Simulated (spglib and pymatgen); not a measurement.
The cell below is in an arbitrary setting: basis, origin, orientation and order of atoms are not standard.

```xyz
20
Lattice="2.2775 0.5558 -7.1759 9.5281 15.9552 -1.5660 -11.0674 -18.8720 15.8741" Properties=species:S:1:pos:R:3 pbc="T T T"
Ni     6.1867     7.6365    -5.7047
Ni     0.0590    -2.7535     0.6378
Se     4.6607     4.9337     0.6503
Se    -1.9704    -6.1351     0.2826
Se     5.1786     5.9079    -3.8678
Se     8.2161    11.0180    -5.3495
Se    -3.6053    -8.9650     4.3701
Se     1.0671    -1.0250    -1.1991
Se     3.9266     3.7968    -3.0535
Se    -4.3061   -10.2228     7.9780
Se     2.1371     0.6907     1.7748
Se    11.1131    15.9044    -7.2832
Se    -1.2164    -5.0240     6.4371
Se    -6.9588   -14.6798     9.0324
Se    -0.5156    -3.7663     2.8292
Se     2.3191     1.0862    -2.0134
Ta    -2.9222    -7.7734     2.2831
Ta     3.5411     3.0240     2.2792
Ta     1.1654    -1.0579     6.9621
Ta    -1.8995    -6.2156     8.5241
```

Q: What is the symmetry of this crystal? Give space group, standard cell and sites.

A: Monoclinic, point group 2/m, Pearson symbol mS40; the primitive cell holds 20 atoms. Sites, in one of the equivalent choices of origin:

Space group C2/m (No. 12); a = 14.683 Å, b = 3.515 Å, c = 18.650 Å, α = γ = 90.00°, β = 107.78°

```
atom  site  symmetry       x       y       z
----  ----  --------  ------  ------  ------
Ta      4i         m  0.1527  0.0000  0.4000
Ta      4i         m  0.2280  0.0000  0.0905
Ni      4i         m  0.1898  0.5000  0.2091
Se      4i         m  0.3592  0.0000  0.0118
Se      4i         m  0.0709  0.5000  0.2957
Se      4i         m  0.0875  0.0000  0.1395
Se      4i         m  0.1610  0.0000  0.8271
Se      4i         m  0.0276  0.5000  0.4201
Se      4i         m  0.2050  0.0000  0.5558
Se      4i         m  0.2555  0.0000  0.2991
```

The structure is the DFT-relaxed one (GGA, GGA+U or r2SCAN) of Materials Project entry mp-541183. Analysis: spglib and pymatgen, 0.01 Å.
